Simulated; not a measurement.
# Pt(111) / 1 layer Au(111) / Pt(111): resistance against film thickness, part 2 of 2

Aim: what a thin film of another metal adds to the resistance, first Pt(111) / 1 layer Au(111) / Pt(111).

unnamed code; plane-wave DFT, PBE, PAW files; ballistic transport by layer matching (Landauer), zero bias; PAW set soft_1.

So far. Step 5 (With 7 layers, k-mesh 15×15×1, film layers 7): The conductance of the junction is 6.1e14 S/m², 2.2 % over the 6.0e14 S/m² of the last finished run, within the error estimates, leads' steps apart, of 3.6 and 4.4 %.

### 6. With 9 layers, k-mesh 15×15×1, film layers 9

The stack now holds 9 film layers; the k-mesh follows the cell, and the energies span -0.27 to 0.27 eV.

System of this step: Pt(111) / 9 layers Au(111) / Pt(111). The cell holds 18 atoms: 9 Pt and 9 Au. Cell: a = 2.773 Å, b = 2.773 Å, c = 43.294 Å, α = 90.0°, β = 90.0°, γ = 120.0°. It derives from Pt and Au. Regions: lead, 9 atoms (9 Pt); films, 9 atoms (9 Au). The structure is stacked along c, and the current runs across the ab planes.

Contents of input.yaml:

```yaml
crystal:
  lattice:
    - [2.7731313745, 0.0, 0.0]
    - [-1.3865656872, 2.4016022183, 0.0]
    - [0.0, 0.0, 43.2939391349]
  atoms:
    - { symbol: Pt, position: [0.0, 0.0, 0.0261497606] }
    - { symbol: Pt, position: [0.3333333333, 0.6666666667, 0.0784492817] }
    - { symbol: Pt, position: [0.6666666667, 0.3333333333, 0.1307488029] }
    - { symbol: Pt, position: [0.0, 0.0, 0.183048324] }
    - { symbol: Au, position: [0.3333333333, 0.6666666667, 0.2386038796] }
    - { symbol: Au, position: [0.6666666667, 0.3333333333, 0.2974154696] }
    - { symbol: Au, position: [0.0, 0.0, 0.3562270595] }
    - { symbol: Au, position: [0.3333333333, 0.6666666667, 0.4150386495] }
    - { symbol: Au, position: [0.6666666667, 0.3333333333, 0.4738502394] }
    - { symbol: Au, position: [0.0, 0.0, 0.5326618294] }
    - { symbol: Au, position: [0.3333333333, 0.6666666667, 0.5914734193] }
    - { symbol: Au, position: [0.6666666667, 0.3333333333, 0.6502850093] }
    - { symbol: Au, position: [0.0, 0.0, 0.7090965992] }
    - { symbol: Pt, position: [0.3333333333, 0.6666666667, 0.7646521548] }
    - { symbol: Pt, position: [0.6666666667, 0.3333333333, 0.816951676] }
    - { symbol: Pt, position: [0.0, 0.0, 0.8692511971] }
    - { symbol: Pt, position: [0.3333333333, 0.6666666667, 0.9215507183] }
    - { symbol: Pt, position: [0.6666666667, 0.3333333333, 0.9738502394] }
kpoints:
  mp_grid: { grid: [15, 15, 1] }
hamiltonian:
  xc: pbe
  pseudopotentials: { kind: paw, paw: { folder: soft_1 } }
scf:
  occupations: { method: fermi_dirac, width: 0.1 }
output:
  transmission:
    leads: [[0, 1]]
    kmesh: [30, 30]
    e_range: [-0.27, 0.27]
    de: 0.036
  write_potential: true
  write_density: true
  volumetric_format: npy
```

On the command line:

```bash
> dft run input.yaml --threads 4 --pin off --max-ram 8192MiB --backend cpu --events-out ev --progress --plain --runs-dir out
```

Wall time 2.2 min (4 threads of Intel Xeon Platinum 8488C (Sapphire Rapids), shared host); peak memory 1.9 GiB.

Numbers from this step:

* free energy: -231082.6308 eV
* energy at zero smearing: -231082.3477 eV
* Fermi energy: 21.94 eV
* step of the lead's potential: 1.5 meV
* estimated errors of the lead's conductance: 0, 2.9, 2.5 % (band edges, k-mesh, distance from neutral)
* lead conductance per cell: 1.722 G₀
* conductance of the junction: 6.18e14 S/m²
* junction conductance per cell: 0.5313 G₀
* estimated errors of the junction's conductance: 1, 0.8, 5.5, 0.8, 0.1 % (energy step, band edges, k-mesh, leads' steps, distance from neutral)
* area resistance that the stack adds (contact term taken off, spin by spin): 1.119 fΩ m²

Per spin. The transmission, zone mean by energy, zero at the Fermi level:

```tsv
energy (eV)	transmission, zone mean
-0.270	0.553
-0.234	0.565
-0.198	0.564
-0.162	0.552
-0.126	0.558
-0.090	0.546
-0.054	0.524
-0.018	0.523
0.018	0.542
0.054	0.537
0.090	0.514
0.126	0.494
0.162	0.522
0.198	0.528
0.234	0.513
0.270	0.518
```

The conductance of the junction is 6.2e14 S/m², 1.1 % over the 6.1e14 S/m² of the last finished run, within the error estimates, leads' steps apart, of 4.4 and 5.5 %.

### 7. All levels side by side

Times are for 4 threads of Intel Xeon Platinum 8488C (Sapphire Rapids), shared host. The series side by side:

```tsv
no.	film layers	area resistance that the stack adds (contact term taken off, spin by spin) (fΩ m²)	conductance of the junction (S/m²)	time	memory (GiB)
1	1	0.5799	9.25e14	90 s	0.91
2	3	1.070	6.38e14	75 s	1.1
3	5	1.172	5.98e14	1.7 min	1.4
4	7	1.136	6.11e14	1.9 min	1.5
5	9	1.119	6.18e14	2.2 min	1.9
```

### 8. With 3 layers

The run is repeated with changed settings as a check of sensitivity.

This step: plane-wave DFT, PBEsol, PAW files; ballistic transport by layer matching (Landauer), zero bias; changed: hamiltonian.xc = "pbesol", scf.occupations.method = "cold", scf.occupations.width = 0.2, kpoints.mp_grid.shift = [0.5, 0.5, 0.0]; PAW set soft_1.

System of this step: Pt(111) / 3 layers Au(111) / Pt(111). The cell holds 12 atoms: 9 Pt and 3 Au. Its edges and angles: a = 2.773 Å, b = 2.773 Å, c = 28.017 Å, α = 90.0°, β = 90.0°, γ = 120.0°. It derives from Pt and Au. Regions: lead, 9 atoms (9 Pt); films, 3 atoms (3 Au). The structure is stacked along c, and the current runs across the ab planes.

Contents of input.yaml:

```yaml
crystal:
  lattice:
    - [2.7731313745, 0.0, 0.0]
    - [-1.3865656872, 2.4016022183, 0.0]
    - [0.0, 0.0, 28.0168267592]
  atoms:
    - { symbol: Pt, position: [0.0, 0.0, 0.0404087926] }
    - { symbol: Pt, position: [0.3333333333, 0.6666666667, 0.1212263779] }
    - { symbol: Pt, position: [0.6666666667, 0.3333333333, 0.2020439632] }
    - { symbol: Pt, position: [0.0, 0.0, 0.2828615485] }
    - { symbol: Au, position: [0.3333333333, 0.6666666667, 0.3687106299] }
    - { symbol: Au, position: [0.6666666667, 0.3333333333, 0.4595912074] }
    - { symbol: Au, position: [0.0, 0.0, 0.5504717849] }
    - { symbol: Pt, position: [0.3333333333, 0.6666666667, 0.6363208663] }
    - { symbol: Pt, position: [0.6666666667, 0.3333333333, 0.7171384515] }
    - { symbol: Pt, position: [0.0, 0.0, 0.7979560368] }
    - { symbol: Pt, position: [0.3333333333, 0.6666666667, 0.8787736221] }
    - { symbol: Pt, position: [0.6666666667, 0.3333333333, 0.9595912074] }
kpoints:
  mp_grid: { grid: [15, 15, 1], shift: [0.5, 0.5, 0.0] }
hamiltonian:
  xc: pbesol
  pseudopotentials: { kind: paw, paw: { folder: soft_1 }, xc_functional: pbe }
scf:
  occupations: { method: cold, width: 0.2 }
output:
  transmission:
    leads: [[0, 1]]
    kmesh: [30, 30]
    e_range: [-0.27, 0.27]
    de: 0.036
  write_potential: true
  write_density: true
  volumetric_format: npy
```

Elapsed: 3.5 min, on 4 threads; peak memory 1.5 GiB; 10 min of CPU time.

Residual by cycle:

cycle, log10 residual and a bar from the least value:
```
        1        2.7 ##############################
        2        2.3 #############################
        4        1.8 ###########################
        5        1.8 ###########################
        6        1.7 ###########################
        7        1.5 ###########################
        9       -1.5 ##################
       10       -2.4 ################
       11       -3.2 #############
       12       -4.3 ##########
       14       -6.8 ###
       15       -8.0
```

The run finished with changed settings (hamiltonian.xc = "pbesol", scf.occupations.method = "cold", scf.occupations.width = 0.2 and kpoints.mp_grid.shift = [0.5, 0.5, 0.0]); it serves as a test.

The two runs compared:

```tsv
quantity	this run	sound run	difference
Fermi energy (eV)	22.432	22.631	-0.199
step of the lead's potential (meV)	0.7	1.5	-0.8
ballistic conductance of the lead (S/m²)	2.043e15	2.006e15	3.7e13
lead conductance per cell (G₀)	1.7558	1.7239	0.0319
conductance of the junction (S/m²)	6.470e14	6.376e14	9.4e12
junction conductance per cell (G₀)	0.55611	0.54803	0.00808
area resistance that the stack adds (contact term taken off, spin by spin) (fΩ m²)	1.0559	1.0699	-0.0140
```

One result that differs is the step of the lead's potential, 0.7 meV against 1.5 meV.

### 9. Summary of results

| Property | Result |
| --- | --- |
| area resistance, 1 layer | 0.580 fΩ m² |
| area resistance, 3 layers | 1.07 fΩ m² |
| area resistance, 5 layers | 1.17 fΩ m² |
| area resistance, 7 layers | 1.14 fΩ m² |
| area resistance, 9 layers | 1.12 fΩ m² |

In words: The stack adds 0.58 fΩ m² with 1 layer and 1.1 fΩ m² with 9. From 3 layers on no step exceeds the two runs' error estimates together, as expected where only the two interfaces scatter; half the mean, 0.56 fΩ m², is a rough coherent figure for one interface. Atoms sit on ideal sites and aren't relaxed. Spin-orbit coupling is left out, which matters for Au and Pt. The program's estimate of the error from the leads' steps alone runs to 28 %, although the steps are small; only longer leads would test it. Au(111) is compressed by 3.8 % in plane to fit Pt(111).

[Logs are printed without paths, hosts, clocks, repeated set-up lines and the standing remarks that a program may print on its own settings, such as how far it seeks lower states.]

[Hosts, paths, dates, database ids (printed as entryN), source tags and the programs' standing remarks are cut or masked in the printed files.]
